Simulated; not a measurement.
Defect migration in CaS (Fm-3m): interstitial Na, charge state +1. All values below come from PBE, PAW (plane waves to 420 eV).

Input file (the listed images of the starting path are left out):

Input for a build of the program from before 0.2:
```yaml
crystal:
  lattice:
    - [11.4235889, 0.0, 0.0]
    - [0.0, 11.4235889, 0.0]
    - [0.0, 0.0, 11.4235889]
  atoms:
    - { symbol: Ca, position: [-0.01647364, -0.01596042, -0.01583331] }
    - { symbol: Ca, position: [-0.00093618, -0.00039811, 0.50024188] }
    - { symbol: Ca, position: [-0.00097541, 0.50020414, -0.00031659] }
    - { symbol: Ca, position: [-0.00073265, 0.50279954, 0.50292425] }
    - { symbol: Ca, position: [0.49967239, -0.00033905, -0.00023833] }
    - { symbol: Ca, position: [0.50227361, -0.0002076, 0.50293551] }
    - { symbol: Ca, position: [0.50231586, 0.50288317, -0.00010616] }
    - { symbol: Ca, position: [0.49999497, 0.50050732, 0.50064935] }
    - { symbol: S, position: [0.25168761, -0.00162032, -0.00158039] }
    - { symbol: S, position: [0.25043387, -0.00055253, 0.50373642] }
    - { symbol: S, position: [0.25048065, 0.50369481, -0.00042518] }
    - { symbol: S, position: [0.24938912, 0.49988466, 0.49986565] }
    - { symbol: S, position: [0.74636457, -0.00052276, -0.00046116] }
    - { symbol: S, position: [0.75019219, 0.00052454, 0.49991351] }
    - { symbol: S, position: [0.75019281, 0.49980076, 0.00066797] }
    - { symbol: S, position: [0.74981968, 0.5001724, 0.50025721] }
    - { symbol: Ca, position: [-0.01646306, 0.26648914, 0.26654511] }
    - { symbol: Ca, position: [-0.00094669, 0.25085263, 0.75040131] }
    - { symbol: Ca, position: [-0.0009545, 0.75032702, 0.25099487] }
    - { symbol: Ca, position: [-0.0008158, 0.74764306, 0.74771255] }
    - { symbol: Ca, position: [0.49964915, 0.25095196, 0.25095256] }
    - { symbol: Ca, position: [0.5023452, 0.25067144, 0.74769174] }
    - { symbol: Ca, position: [0.50228004, 0.74767213, 0.25077709] }
    - { symbol: Ca, position: [0.49997236, 0.74996879, 0.75001608] }
    - { symbol: S, position: [0.25173242, 0.2521669, 0.25234366] }
    - { symbol: S, position: [0.25050449, 0.25109236, 0.74691871] }
    - { symbol: S, position: [0.25046521, 0.74685603, 0.25118175] }
    - { symbol: S, position: [0.24932181, 0.75073353, 0.75085491] }
    - { symbol: S, position: [0.74636294, 0.25099418, 0.25114037] }
    - { symbol: S, position: [0.75019267, 0.24995658, 0.75085922] }
    - { symbol: S, position: [0.75017102, 0.75069984, 0.25003903] }
    - { symbol: S, position: [0.74979193, 0.75034902, 0.75051853] }
    - { symbol: Ca, position: [0.2659385, -0.01603133, 0.26656545] }
    - { symbol: Ca, position: [0.250297, -0.00038904, 0.75040739] }
    - { symbol: Ca, position: [0.25035619, 0.500169, 0.25097064] }
    - { symbol: Ca, position: [0.25011061, 0.50290314, 0.7477143] }
    - { symbol: Ca, position: [0.74979776, -0.00037904, 0.25101265] }
    - { symbol: Ca, position: [0.74708904, -0.00019823, 0.74779103] }
    - { symbol: Ca, position: [0.74710696, 0.5027983, 0.25083444] }
    - { symbol: Ca, position: [0.74934403, 0.50056935, 0.75005501] }
    - { symbol: S, position: [-0.00215253, -0.00159584, 0.2522256] }
    - { symbol: S, position: [-0.00113886, -0.00052313, 0.74698382] }
    - { symbol: S, position: [-0.00108246, 0.50362645, 0.25114722] }
    - { symbol: S, position: [-0.00003291, 0.49975917, 0.75081774] }
    - { symbol: S, position: [0.5031026, -0.00054553, 0.25114109] }
    - { symbol: S, position: [0.49919793, 0.00056119, 0.75086755] }
    - { symbol: S, position: [0.49923975, 0.49983604, 0.25004706] }
    - { symbol: S, position: [0.49954474, 0.5001394, 0.75046747] }
    - { symbol: Ca, position: [0.26597467, 0.26657873, -0.01598186] }
    - { symbol: Ca, position: [0.2503687, 0.2509582, 0.50027492] }
    - { symbol: Ca, position: [0.25031223, 0.75038385, -0.00028365] }
    - { symbol: Ca, position: [0.25011035, 0.74769709, 0.50293996] }
    - { symbol: Ca, position: [0.74982926, 0.25088246, -0.00025875] }
    - { symbol: Ca, position: [0.7471336, 0.25069702, 0.50292989] }
    - { symbol: Ca, position: [0.74707636, 0.7477038, -0.00003584] }
    - { symbol: Ca, position: [0.7493433, 0.74995605, 0.50067375] }
    - { symbol: S, position: [-0.00212066, 0.25219587, -0.00153798] }
    - { symbol: S, position: [-0.00111824, 0.25103749, 0.50369497] }
    - { symbol: S, position: [-0.00109337, 0.74689287, -0.00042255] }
    - { symbol: S, position: [-0.00006722, 0.75071358, 0.4998587] }
    - { symbol: S, position: [0.50313258, 0.25109811, -0.00046507] }
    - { symbol: S, position: [0.49929567, 0.24995265, 0.49985505] }
    - { symbol: S, position: [0.49920228, 0.75076749, 0.00064229] }
    - { symbol: S, position: [0.49958483, 0.75033679, 0.50023277] }
    - { symbol: Na, position: [0.12486247, 0.12532906, 0.12535304] }
  symmetry: { detect: false }
basis:
  ecutwfc: 420
  ecutrho_ratio: 4
  xc_grid: 2
kpoints:
  mp_grid: { grid: [1, 1, 1] }
hamiltonian:
  xc: pbe
  dispersion: none
  pseudopotentials: { kind: paw }
total_charge: 1
scf:
  occupations: { method: fermi_dirac, width: 0.01 }
  n_bands: 281
  lower_state_search: "off"
neb:
  images: 5
  f_tol: 0.05
  max_iterations: 50
  parallel_images: "off"
  order_check: false
  initial_path:
    images:
      # ...
  final_atoms:
    - { symbol: Ca, position: [-0.00007687, -0.00033905, -0.00023833] }
    - { symbol: Ca, position: [-0.00267809, -0.0002076, 0.50293551] }
    - { symbol: Ca, position: [-0.00272034, 0.50288317, -0.00010616] }
    - { symbol: Ca, position: [-0.00039945, 0.50050732, 0.50064935] }
    - { symbol: Ca, position: [0.51606916, -0.01596042, -0.01583331] }
    - { symbol: Ca, position: [0.5005317, -0.00039811, 0.50024188] }
    - { symbol: Ca, position: [0.50057093, 0.50020414, -0.00031659] }
    - { symbol: Ca, position: [0.50032817, 0.50279954, 0.50292425] }
    - { symbol: S, position: [0.24790791, -0.00162032, -0.00158039] }
    - { symbol: S, position: [0.24916165, -0.00055253, 0.50373642] }
    - { symbol: S, position: [0.24911487, 0.50369481, -0.00042518] }
    - { symbol: S, position: [0.2502064, 0.49988466, 0.49986565] }
    - { symbol: S, position: [0.75323095, -0.00052276, -0.00046116] }
    - { symbol: S, position: [0.74940333, 0.00052454, 0.49991351] }
    - { symbol: S, position: [0.74940271, 0.49980076, 0.00066797] }
    - { symbol: S, position: [0.74977584, 0.5001724, 0.50025721] }
    - { symbol: Ca, position: [-0.00005363, 0.25095196, 0.25095256] }
    - { symbol: Ca, position: [-0.00274968, 0.25067144, 0.74769174] }
    - { symbol: Ca, position: [-0.00268452, 0.74767213, 0.25077709] }
    - { symbol: Ca, position: [-0.00037684, 0.74996879, 0.75001608] }
    - { symbol: Ca, position: [0.51605858, 0.26648914, 0.26654511] }
    - { symbol: Ca, position: [0.50054221, 0.25085263, 0.75040131] }
    - { symbol: Ca, position: [0.50055002, 0.75032702, 0.25099487] }
    - { symbol: Ca, position: [0.50041132, 0.74764306, 0.74771255] }
    - { symbol: S, position: [0.2478631, 0.2521669, 0.25234366] }
    - { symbol: S, position: [0.24909103, 0.25109236, 0.74691871] }
    - { symbol: S, position: [0.24913031, 0.74685603, 0.25118175] }
    - { symbol: S, position: [0.25027371, 0.75073353, 0.75085491] }
    - { symbol: S, position: [0.75323258, 0.25099418, 0.25114037] }
    - { symbol: S, position: [0.74940285, 0.24995658, 0.75085922] }
    - { symbol: S, position: [0.7494245, 0.75069984, 0.25003903] }
    - { symbol: S, position: [0.74980359, 0.75034902, 0.75051853] }
    - { symbol: Ca, position: [0.23365702, -0.01603133, 0.26656545] }
    - { symbol: Ca, position: [0.24929852, -0.00038904, 0.75040739] }
    - { symbol: Ca, position: [0.24923933, 0.500169, 0.25097064] }
    - { symbol: Ca, position: [0.24948491, 0.50290314, 0.7477143] }
    - { symbol: Ca, position: [0.74979776, -0.00037904, 0.25101265] }
    - { symbol: Ca, position: [0.75250648, -0.00019823, 0.74779103] }
    - { symbol: Ca, position: [0.75248856, 0.5027983, 0.25083444] }
    - { symbol: Ca, position: [0.75025149, 0.50056935, 0.75005501] }
    - { symbol: S, position: [-0.00350708, -0.00054553, 0.25114109] }
    - { symbol: S, position: [0.00039759, 0.00056119, 0.75086755] }
    - { symbol: S, position: [0.00035577, 0.49983604, 0.25004706] }
    - { symbol: S, position: [0.00005078, 0.5001394, 0.75046747] }
    - { symbol: S, position: [0.50174805, -0.00159584, 0.2522256] }
    - { symbol: S, position: [0.50073438, -0.00052313, 0.74698382] }
    - { symbol: S, position: [0.50067798, 0.50362645, 0.25114722] }
    - { symbol: S, position: [0.49962843, 0.49975917, 0.75081774] }
    - { symbol: Ca, position: [0.23362085, 0.26657873, -0.01598186] }
    - { symbol: Ca, position: [0.24922682, 0.2509582, 0.50027492] }
    - { symbol: Ca, position: [0.24928329, 0.75038385, -0.00028365] }
    - { symbol: Ca, position: [0.24948517, 0.74769709, 0.50293996] }
    - { symbol: Ca, position: [0.74976626, 0.25088246, -0.00025875] }
    - { symbol: Ca, position: [0.75246192, 0.25069702, 0.50292989] }
    - { symbol: Ca, position: [0.75251916, 0.7477038, -0.00003584] }
    - { symbol: Ca, position: [0.75025222, 0.74995605, 0.50067375] }
    - { symbol: S, position: [-0.00353706, 0.25109811, -0.00046507] }
    - { symbol: S, position: [0.00029985, 0.24995265, 0.49985505] }
    - { symbol: S, position: [0.00039324, 0.75076749, 0.00064229] }
    - { symbol: S, position: [0.00001069, 0.75033679, 0.50023277] }
    - { symbol: S, position: [0.50171618, 0.25219587, -0.00153798] }
    - { symbol: S, position: [0.50071376, 0.25103749, 0.50369497] }
    - { symbol: S, position: [0.50068889, 0.74689287, -0.00042255] }
    - { symbol: S, position: [0.49966274, 0.75071358, 0.4998587] }
    - { symbol: Na, position: [0.37473305, 0.12532906, 0.12535304] }
output:
  forces: true
```

What the program printed (shortened: later set-up and iteration lines, positions, band rows, forces cut):

```
WARN dft: RAYON_NUM_THREADS=4 ignored (pool sized by the plan → 4); use --threads N
Pseudopotentials: kind: paw
Pseudopotential: Ca, paw, valence charge 10
Pseudopotential: S, paw, valence charge 6
Pseudopotential: Na, paw, valence charge 9
Functional definition: PBE
NEB image 0
Crystal: 65 atoms, lattice volume = 1490.760 Å³
Basis set: ecut = 420 eV, 29039 PW (Γ), exchange–correlation on 160×160×160 points (8 copies of the dense FFT grid, shifted against one another)
Bands: 281, of which v1, the nominal top of the filled ones, is band 260 counted from 1 (259 counted from 0)
Symmetry: 1 space group operations
k-points: 1
Initial density: superposition of atomic densities (neutral atoms scaled as one to the charged cell's electrons …
Initial wavefunctions: pseudopotential atomic-orbital guess
Eigensolver: davidson (1 slots, one band per worker (no LLC map))
Functional: x = pbe(κ = 0.804, μ = 0.2195149727645171), c = pbe(β = 0.06672455060314922)
SCF iter   1: F=—  HF=-88634.494679 eV  |F-HF|=—  |Δ(HF+E_count)|=         —  Δρ=2.41e-3  dr2=8.29e-2  ethr=1.77e-3  ⟨swp⟩=11.0  Hψ=1643  notcnv=0  defer=2
all-band conjugate gradients solve this SCF's bands
preconditioner: auto → Resta (q_TF=auto, 2.289 Å⁻¹)
SCF iter   2: F=—  HF=-88634.465012 eV  |F-HF|=—  |Δ(HF+E_count)|=   2.97e-2  Δρ=1.03e-3  dr2=1.84e-2  ethr=1.59e-5  ⟨swp⟩=3.0  Hψ=619  notcnv=0  defer=12
SCF iter   3: F=—  HF=-88634.459887 eV  |F-HF|=—  |Δ(HF+E_count)|=   5.13e-3  Δρ=1.79e-4  dr2=6.56e-4  ethr=3.54e-6  ⟨swp⟩=2.0  Hψ=537  notcnv=0  defer=12
SCF iter   4: F=—  HF=-88634.459953 eV  |F-HF|=—  |Δ(HF+E_count)|=   6.56e-5  Δρ=6.84e-5  dr2=8.28e-5  ethr=1.26e-7  ⟨swp⟩=2.0  Hψ=529  notcnv=0  defer=12
SCF iter   5: F=—  HF=-88634.465009 eV  |F-HF|=—  |Δ(HF+E_count)|=   5.06e-3  Δρ=1.69e-5  dr2=6.69e-6  ethr=1.59e-8  ⟨swp⟩=2.0  Hψ=529  notcnv=0  defer=12
SCF iter   6: F=—  HF=-88634.465011 eV  |F-HF|=—  |Δ(HF+E_count)|=   2.90e-6  Δρ=4.75e-6  dr2=5.06e-7  ethr=1.29e-9  ⟨swp⟩=2.0  Hψ=529  notcnv=0  defer=12
SCF iter   7: F=-88634.465012 eV  HF=-88634.465012 eV  |F-HF|=1.00e-8  |Δ(HF+E_count)|=   7.36e-8  Δρ=1.82e-6  dr2=5.01e-8  ethr=1.92e-11  ⟨swp⟩=4.0  Hψ=901  notcnv=0
SCF 1 converged in 7 iterations: F = -88634.465012 eV  dr2 = 5.01e-8
NSCF: frozen V_eff on 1 k-points
SCF 2 converged in 7 iterations: F = -88634.465012 eV  dr2 = 4.97e-8
NSCF: frozen V_eff on 1 k-points
SCF 3 converged in 7 iterations: F = -88634.269153 eV  dr2 = 5.39e-8
SCF 4 converged in 7 iterations: F = -88633.724781 eV  dr2 = 6.87e-8
SCF 5 converged in 7 iterations: F = -88633.337160 eV  dr2 = 4.22e-8
SCF 6 converged in 7 iterations: F = -88633.721154 eV  dr2 = 6.98e-8
SCF 7 converged in 7 iterations: F = -88634.272516 eV  dr2 = 5.42e-8
density extrapolation: transplant  |δρ|_rms = 2.645e-2 e/Å³  SAD shift = 4.236e-2 e/Å³
SCF 8 converged in 6 iterations: F = -88634.240170 eV  dr2 = 7.61e-8
density extrapolation: transplant  |δρ|_rms = 2.651e-2 e/Å³  SAD shift = 5.319e-2 e/Å³
SCF 9 converged in 7 iterations: F = -88633.689951 eV  dr2 = 1.20e-8
density extrapolation: transplant  |δρ|_rms = 2.654e-2 e/Å³  SAD shift = 5.408e-2 e/Å³
SCF 10 converged in 7 iterations: F = -88633.336101 eV  dr2 = 1.65e-8
density extrapolation: transplant  |δρ|_rms = 2.651e-2 e/Å³  SAD shift = 5.303e-2 e/Å³
SCF 11 converged in 7 iterations: F = -88633.690444 eV  dr2 = 1.21e-8
density extrapolation: transplant  |δρ|_rms = 2.645e-2 e/Å³  SAD shift = 4.390e-2 e/Å³
SCF 12 converged in 6 iterations: F = -88634.239998 eV  dr2 = 8.17e-8
density extrapolation: transplant  |δρ|_rms = 2.647e-2 e/Å³  SAD shift = 2.492e-2 e/Å³
SCF 13 converged in 6 iterations: F = -88634.247748 eV  dr2 = 3.74e-8
density extrapolation: transplant  |δρ|_rms = 2.653e-2 e/Å³  SAD shift = 2.778e-2 e/Å³
SCF 14 converged in 6 iterations: F = -88633.713875 eV  dr2 = 4.71e-8
density extrapolation: transplant  |δρ|_rms = 2.657e-2 e/Å³  SAD shift = 2.878e-2 e/Å³
SCF 15 converged in 6 iterations: F = -88633.376333 eV  dr2 = 5.76e-8
density extrapolation: transplant  |δρ|_rms = 2.654e-2 e/Å³  SAD shift = 2.795e-2 e/Å³
SCF 16 converged in 6 iterations: F = -88633.713753 eV  dr2 = 4.78e-8
density extrapolation: transplant  |δρ|_rms = 2.647e-2 e/Å³  SAD shift = 2.555e-2 e/Å³
SCF 17 converged in 6 iterations: F = -88634.247573 eV  dr2 = 3.80e-8
NSCF: frozen V_eff on 1 k-points
NSCF: frozen V_eff on 1 k-points
NSCF: frozen V_eff on 1 k-points
NSCF: frozen V_eff on 1 k-points
NSCF: frozen V_eff on 1 k-points
SCF converged after 6 iterations
Free energy (F): -88633.376333 eV
Harris-Foulkes:  -88633.376333 eV  (|F-HF|=6.96e-9)
Internal energy: -88633.376333 eV  (E = F + TS)
E sigma→0 (E₀):  -88633.376333 eV
Fermi energy:    7.179513 eV
--- Per-component energies (eV) ---
  E_band       = -4499.437980
  E_kinetic    = 12491.706694
  E_local      = -27787.058164  (includes V_loc(G=0)·N_el)
  E_nonlocal   = 3047.940607
  E_hartree    = 9200.441496
  E_xc         = -7587.871509
  E_vxc        = -8391.463751  (∫ρ·V_xc dr)
  E_paw        = -46940.302437  (= ΣΔE_a)
  E_vpaw       = -2261.450829  (= ΣTr[D̂ρ^β])
  E_aug_tail   = -0.000169  (compensation charges beyond the density's cutoff)
  E_ewald      = -31058.232851
  E_smearing   = -0.000000  (= −TS)
  E_closure    = 0.000000  (closes the sum)
  E_deformation_potential = 14.426126  (in the stress; not in F)
  Σ components = -88633.376333   (vs F -88633.376333, Δ=0.00e0)
  [band-id]    e_kinetic+e_local+e_nonlocal+2·e_hartree+e_vxc+e_vpaw+e_augmentation_tail = -4499.442620   (vs E_band -4499.437980, Δ=-4.64e-3)
--- Band table (eV) ---
  band table: 281 of 281 bands, residual norms ≤ 1.0e-3 eV
--- NEB band (7 images, 3 band iterations, 112 SCF iterations) ---
  forward barrier  = 1.088678 eV
  backward barrier = 1.088678 eV
  lagrangian_above_aufbau_ev (what the smearing adds, to first order; not taken off the barriers): saddle image -0.000000 eV, end points -0.000000 and -0.000000 eV
  climbing image's point = of an order that was not read
  energies are F+E_penalty+E_count in eV, relative to image 0
  climbing-image geometry (image 3):
  cell:  # Å, volume = 1490.7599 Å³
    - [11.4235889, 0.0, 0.0]
    - [0.0, 11.4235889, 0.0]
    - [0.0, 0.0, 11.4235889]
```
